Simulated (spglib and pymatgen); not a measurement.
```cif
data_Al2Co2La6S14
_chemical_formula_sum 'La6 Al2 Co2 S14'
_space_group_name_H-M_alt 'P63'
_space_group_IT_number 173
_space_group_name_Hall 'P 6c'
_cell_length_a 10.15822
_cell_length_b 10.15822
_cell_length_c 5.98441
_cell_angle_alpha 90.000
_cell_angle_beta 90.000
_cell_angle_gamma 120.000
loop_
_atom_site_label
_atom_site_type_symbol
_atom_site_symmetry_multiplicity
_atom_site_Wyckoff_symbol
_atom_site_fract_x
_atom_site_fract_y
_atom_site_fract_z
_atom_site_occupancy
La1 La 6 c 0.37102 0.23088 0.24268 1
Al1 Al 2 b 0.33333 0.66667 0.16341 1
Co1 Co 2 a 0.00000 0.00000 0.02703 1
S1 S 6 c 0.08410 0.22005 0.28470 1
S2 S 6 c 0.09954 0.58111 0.01964 1
S3 S 2 b 0.66667 0.33333 0.03301 1
```

Task: Compute the powder pattern for Mo Kα radiation (λ = 0.71073 Å).

Result: Simulated powder pattern, Mo Kα, λ = 0.71073 Å (kinematic, ideal powder, no thermal factors, no anomalous dispersion; the 30 strongest lines at most, above 1 %, up to 2θ = 45°):

```json
[
 {"2θ (°)": "4.63", "d (Å)": "8.797", "I/Imax (%)": "23", "hkl": "(1 0 -1 0)"},
 {"2θ (°)": "8.24", "d (Å)": "4.948", "I/Imax (%)": "39", "hkl": "(1 0 -1 1)"},
 {"2θ (°)": "10.53", "d (Å)": "3.872", "I/Imax (%)": "32", "hkl": "(1 1 -2 1)"},
 {"2θ (°)": "11.51", "d (Å)": "3.544", "I/Imax (%)": "100", "hkl": "(2 0 -2 1)"},
 {"2θ (°)": "12.27", "d (Å)": "3.325", "I/Imax (%)": "38", "hkl": "(1 2 -3 0)+(2 1 -3 0)"},
 {"2θ (°)": "13.64", "d (Å)": "2.992", "I/Imax (%)": "17", "hkl": "(0002)"},
 {"2θ (°)": "14.05", "d (Å)": "2.907", "I/Imax (%)": "14", "hkl": "(1 2 -3 1)+(2 1 -3 1)"},
 {"2θ (°)": "15.51", "d (Å)": "2.633", "I/Imax (%)": "42", "hkl": "(3 0 -3 1)"},
 {"2θ (°)": "15.85", "d (Å)": "2.578", "I/Imax (%)": "27", "hkl": "(1 1 -2 2)"},
 {"2θ (°)": "16.09", "d (Å)": "2.540", "I/Imax (%)": "38", "hkl": "(2 2 -4 0)"},
 {"2θ (°)": "16.52", "d (Å)": "2.474", "I/Imax (%)": "49", "hkl": "(2 0 -2 2)"},
 {"2θ (°)": "16.75", "d (Å)": "2.440", "I/Imax (%)": "28", "hkl": "(1 3 -4 0)+(3 1 -4 0)"},
 {"2θ (°)": "18.10", "d (Å)": "2.259", "I/Imax (%)": "51", "hkl": "(3 1 -4 1)+(1 3 -4 1)"},
 {"2θ (°)": "18.39", "d (Å)": "2.224", "I/Imax (%)": "33", "hkl": "(1 2 -3 2)+(2 1 -3 2)"},
 {"2θ (°)": "19.83", "d (Å)": "2.064", "I/Imax (%)": "12", "hkl": "(4 0 -4 1)"},
 {"2θ (°)": "21.34", "d (Å)": "1.920", "I/Imax (%)": "11", "hkl": "(4 1 -5 0)+(1 4 -5 0)"},
 {"2θ (°)": "21.42", "d (Å)": "1.912", "I/Imax (%)": "15", "hkl": "(3 2 -5 1)+(2 3 -5 1)"},
 {"2θ (°)": "21.66", "d (Å)": "1.891", "I/Imax (%)": "20", "hkl": "(3 1 -4 2)+(1 3 -4 2)"},
 {"2θ (°)": "22.42", "d (Å)": "1.828", "I/Imax (%)": "31", "hkl": "(1 4 -5 1)+(4 1 -5 1)"},
 {"2θ (°)": "22.56", "d (Å)": "1.817", "I/Imax (%)": "22", "hkl": "(2 0 -2 3)"},
 {"2θ (°)": "23.14", "d (Å)": "1.772", "I/Imax (%)": "9.2", "hkl": "(4 0 -4 2)"},
 {"2θ (°)": "25.20", "d (Å)": "1.629", "I/Imax (%)": "10.0", "hkl": "(3 3 -6 1)"},
 {"2θ (°)": "26.00", "d (Å)": "1.580", "I/Imax (%)": "10", "hkl": "(5 1 -6 0)+(1 5 -6 0)"},
 {"2θ (°)": "26.61", "d (Å)": "1.544", "I/Imax (%)": "18", "hkl": "(3 1 -4 3)+(1 3 -4 3)"},
 {"2θ (°)": "28.45", "d (Å)": "1.446", "I/Imax (%)": "11", "hkl": "(3 4 -7 0)+(4 3 -7 0)"},
 {"2θ (°)": "29.47", "d (Å)": "1.397", "I/Imax (%)": "16", "hkl": "(5 1 -6 2)+(1 5 -6 2)"},
 {"2θ (°)": "29.77", "d (Å)": "1.383", "I/Imax (%)": "12", "hkl": "(1 4 -5 3)+(4 1 -5 3)"},
 {"2θ (°)": "31.50", "d (Å)": "1.309", "I/Imax (%)": "19", "hkl": "(1 6 -7 1)+(6 1 -7 1)"},
 {"2θ (°)": "31.67", "d (Å)": "1.302", "I/Imax (%)": "13", "hkl": "(3 4 -7 2)+(4 3 -7 2)"},
 {"2θ (°)": "37.23", "d (Å)": "1.113", "I/Imax (%)": "9.9", "hkl": "(1 6 -7 3)+(6 1 -7 3)"}
]
```

Structure: Materials Project mp-1191125, relaxed with DFT. Worked out with spglib and pymatgen to 0.01 Å.
